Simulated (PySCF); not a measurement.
Gas-phase reaction: 2 SbCl5 ⇌ 2 Sb + 5 Cl2

Computed with PySCF (xtb for GFN2) and rigid-rotor harmonic-oscillator thermochemistry at 1 bar. † marks an energy on the PBE0/def2-TZVP geometry and frequencies; other levels use their own. Open shells (unrestricted): Sb (multiplicity 4); the rest are closed-shell singlets. GFN2 has no spin-polarisation term. Sb: scalar-relativistic def2 core potential, no spin-orbit coupling.

GFN2-xTB gives ΔH°(298 K) = 1340 kJ.

**Question.** What do r2SCAN/def2-TZVP†, PBE0/def2-QZVP†, LDA/def2-TZVP† give?

**Answer.** r2SCAN/def2-TZVP†: 1378 kJ; PBE0/def2-QZVP†: 1309 kJ; LDA/def2-TZVP†: 1510 kJ. For scale, ΔH°(298 K) is 1340 kJ at this level, 1328 kJ at ωB97M-V/def2-TZVP†, and runs from 995 to 1510 kJ over the 17 levels computed († marks an energy on the PBE0/def2-TZVP geometry).
